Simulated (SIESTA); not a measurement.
SIESTA 5.4.2, DFT, PBE, numerical atomic orbitals DZP, PseudoDojo PBE standard norm-conserving (rewritten from UPF to PSML): ZnSnN2, atoms displaced (from the phase in space group 33, mp-1029469) (N8Zn4Sn4), 16 atoms. Basis and mesh were picked for this test and aren't claimed converged.

```json
{
 "cell": "5.85, 6.74, 5.48 Å; 90, 90, 90°",
 "distance_to_the_nearest_atom": "1.97 to 2.07 Å",
 "task": "scf",
 "k mesh": "4×4×4",
 "PAO.BasisSize": "DZP",
 "PAO.EnergyShift": "0.01 Ry",
 "MeshCutoff": "300 Ry",
 "ElectronicTemperature": "300 K",
 "MaxSCFIterations": "200",
 "SCF.DM.Tolerance": "0.0001",
 "Diag.ParallelOverK": "true",
 "SolutionMethod": "diagon (default)",
 "Diag.Algorithm": "Divide-and-Conquer (default)",
 "SCF.H.Tolerance": "0.001 eV (default)",
 "k-points": "44",
 "basis_orbitals": "252",
 "electrons": "176",
 "real_space_mesh": "64×72×60"
}
```

Settings of this run: SCF.Mixer.Method = Pulay, SCF.Mixer.Weight = 0.02, SCF.Mixer.History = 6, SCF.Mixer.Variant = stable, SCF.Mix = Hamiltonian, SCF.Mixer.Restart = 0; 2 ranks.

```tsv
iteration	FreeEng (eV)	dDmax	dHmax (eV)
1	-33161.655845	1.537550	72.534334
2	-33382.819495	0.681144	49.376431
3	-33541.296228	0.718441	21.110098
4	-33561.714868	0.145684	13.403727
5	-33575.740978	0.400787	5.527569
6	-33575.130481	0.018654	6.314790
7	-33577.711447	0.103645	1.335960
8	-33577.875586	0.023452	1.097409
9	-33577.924909	0.036882	1.147110
10	-33577.949093	0.005714	0.832031
11	-33577.973273	0.020376	0.191041
12	-33577.973606	0.000939	0.180411
13	-33577.975261	0.004218	0.058704
14	-33577.975383	0.001208	0.013485
15	-33577.975416	0.000395	0.011317
16	-33577.975419	0.000069	0.009570
17	-33577.975429	0.000292	0.007261
18	-33577.975431	0.000058	0.006217
19	-33577.975432	0.000053	0.005668
20	-33577.975436	0.000181	0.005080
21	-33577.975440	0.000131	0.001392
22	-33577.975440	0.000003	0.001347
23	-33577.975441	0.000088	0.000395
```

It converged after 23 SCF iterations.

The cycle is slow. Which setting should be changed?

This is not unique; one that fits is SCF.Mixer.Weight = 0.25 (11 SCF iterations), all else kept. The other changes of this size gave: SCF.Mixer.Weight = 0.5 (14); SCF.Mixer.Weight = 0.8 (17); SCF.Mixer.Weight = 0.05 (18); SCF.Mixer.Weight = 0.01 (42). The first change moves the result by: energy equal as printed, forces (largest component) 0.12 meV/Å, pressure under 0.001 GPa. Counts are of single runs.
